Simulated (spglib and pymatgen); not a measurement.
```yaml
crystal:
  lattice:
    - [6.03842, 0.00000, 0.00000]
    - [0.00000, 11.66935, 0.00000]
    - [0.00000, 0.00000, 3.62914]
  atoms:
    - { symbol: Tb, position: [0.62719, 0.35052, 0.00000] }
    - { symbol: Tb, position: [0.37281, 0.64948, 0.00000] }
    - { symbol: Tb, position: [0.12719, 0.14948, 0.00000] }
    - { symbol: Tb, position: [0.87281, 0.85052, 0.00000] }
    - { symbol: B, position: [0.78580, 0.18609, 0.50000] }
    - { symbol: B, position: [0.21420, 0.81391, 0.50000] }
    - { symbol: B, position: [0.28580, 0.31391, 0.50000] }
    - { symbol: B, position: [0.71420, 0.68609, 0.50000] }
    - { symbol: B, position: [0.86568, 0.03203, 0.50000] }
    - { symbol: B, position: [0.13432, 0.96797, 0.50000] }
    - { symbol: B, position: [0.36568, 0.46797, 0.50000] }
    - { symbol: B, position: [0.63432, 0.53203, 0.50000] }
    - { symbol: B, position: [0.88652, 0.45291, 0.50000] }
    - { symbol: B, position: [0.11348, 0.54709, 0.50000] }
    - { symbol: B, position: [0.38652, 0.04709, 0.50000] }
    - { symbol: B, position: [0.61348, 0.95291, 0.50000] }
    - { symbol: B, position: [0.97597, 0.30725, 0.50000] }
    - { symbol: B, position: [0.02403, 0.69275, 0.50000] }
    - { symbol: B, position: [0.47597, 0.19275, 0.50000] }
    - { symbol: B, position: [0.52403, 0.80725, 0.50000] }
    - { symbol: W, position: [0.62985, 0.08392, 0.00000] }
    - { symbol: W, position: [0.37015, 0.91608, 0.00000] }
    - { symbol: W, position: [0.12985, 0.41608, 0.00000] }
    - { symbol: W, position: [0.87015, 0.58392, 0.00000] }
```

**Question.** Give it as an XYZ file.

**Answer.** 
```xyz
24
Lattice="6.0384 0.0000 0.0000 0.0000 11.6694 0.0000 0.0000 0.0000 3.6291" Properties=species:S:1:pos:R:3 pbc="T T T"
Tb     3.7872     4.0903     0.0000
Tb     2.2512     7.5790     0.0000
Tb     0.7680     1.7443     0.0000
Tb     5.2704     9.9250     0.0000
B      4.7450     2.1715     1.8146
B      1.2934     9.4978     1.8146
B      1.7258     3.6631     1.8146
B      4.3126     8.0062     1.8146
B      5.2273     0.3738     1.8146
B      0.8111    11.2956     1.8146
B      2.2081     5.4609     1.8146
B      3.8303     6.2084     1.8146
B      5.3532     5.2852     1.8146
B      0.6852     6.3842     1.8146
B      2.3340     0.5495     1.8146
B      3.7044    11.1198     1.8146
B      5.8933     3.5854     1.8146
B      0.1451     8.0839     1.8146
B      2.8741     2.2493     1.8146
B      3.1643     9.4201     1.8146
W      3.8033     0.9793     0.0000
W      2.2351    10.6901     0.0000
W      0.7841     4.8554     0.0000
W      5.2543     6.8140     0.0000
```

Coordinates from mp-1191902 of the Materials Project (computed, not measured). (spglib and pymatgen; tolerance 0.01 Å.)
